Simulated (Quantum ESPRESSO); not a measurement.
How field gradients follow strain in RbHgF3 (Pm-3m)

```
CELL_PARAMETERS angstrom
      4.54922     0.00000     0.00000
      0.00000     4.54922     0.00000
      0.00000     0.00000     4.54922
ATOMIC_POSITIONS crystal
  Rb 0.00000 0.00000 0.00000
  Hg 0.50000 0.50000 0.50000
  F  0.50000 0.00000 0.50000
  F  0.00000 0.50000 0.50000
  F  0.50000 0.50000 0.00000
```
The cell was made here from a computed Materials Project entry: atoms relaxed in the unchanged cell (PBE without dispersion, pw.x of a modified build of Quantum ESPRESSO, symmetry kept). The parent is RbHgF3 in Pm-3m; whether this form has been observed was not checked. Stability against distortions was not tested.

The last row's change in full: strained by +2 % along the cube axis and by -1 % across it, atoms relaxed (PBE, pw.x of Quantum ESPRESSO); the other rows go along the same path.

Method: field gradients by PBE PAW (JTH datasets; density from pw.x of Quantum ESPRESSO, gradients reconstructed from it by a script), 22.5 Ha, k-mesh 5×5×5 through Γ. Values are those of the named site's first atom. Cores are frozen. Against all-electron runs on small test molecules, this scheme's |Vzz| missed by −6 to +4 % (−29 % in KF) on F. Rb, Hg had no test against all-electron runs. Spin–orbit coupling is left out, a limit on Hg. The structure is static (0 K, no zero-point motion).

Unchanged cell: Vzz Rb (a.u.) = 0.000, Vzz Hg (a.u.) = 0.000, Vzz F1 (a.u.) = 1.299, Vzz F2 (a.u.) = 1.299.

Problem. How do these values move along the path (axial strain (%): -2, +2)?

Solution. 
```json
[
 {"axial strain (%)": "-2", "Vzz Rb (a.u.)": "-0.021", "Vzz Hg (a.u.)": "-0.574", "Vzz F1 (a.u.)": "1.242", "Vzz F2 (a.u.)": "1.410"},
 {"axial strain (%)": "0", "Vzz Rb (a.u.)": "0.000", "Vzz Hg (a.u.)": "0.000", "Vzz F1 (a.u.)": "1.299", "Vzz F2 (a.u.)": "1.299"},
 {"axial strain (%)": "+2", "Vzz Rb (a.u.)": "0.030", "Vzz Hg (a.u.)": "0.568", "Vzz F1 (a.u.)": "1.351", "Vzz F2 (a.u.)": "1.191"}
]
```

As single numbers, gradients under 0.02 a.u. lie near what cutoff and mesh leave (some 0.003 a.u. in our sweeps); these rows share cutoff and mesh counts, so their differences are steadier.
